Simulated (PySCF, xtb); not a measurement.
dichlorodifluoromethane (CCl2F2), SMILES FC(F)(Cl)Cl.

Harmonic wavenumbers (cm⁻¹) from GFN2-xTB in xtb at its own minimum, in rising order: 222, 281, 373, 374, 410, 590, 715, 1018, 1068.

**Question.** What does PySCF with PBE0-D3(BJ)/def2-SVP give at its own minimum? (The exact figures need the calculation; the answer reports its results.)

**Answer.** 265, 327, 443, 446, 466, 689, 927, 1169, 1254. Paired by order, the mean absolute difference is 104 cm⁻¹ and the zero-point energies are 7.2 and 8.6 kcal/mol.
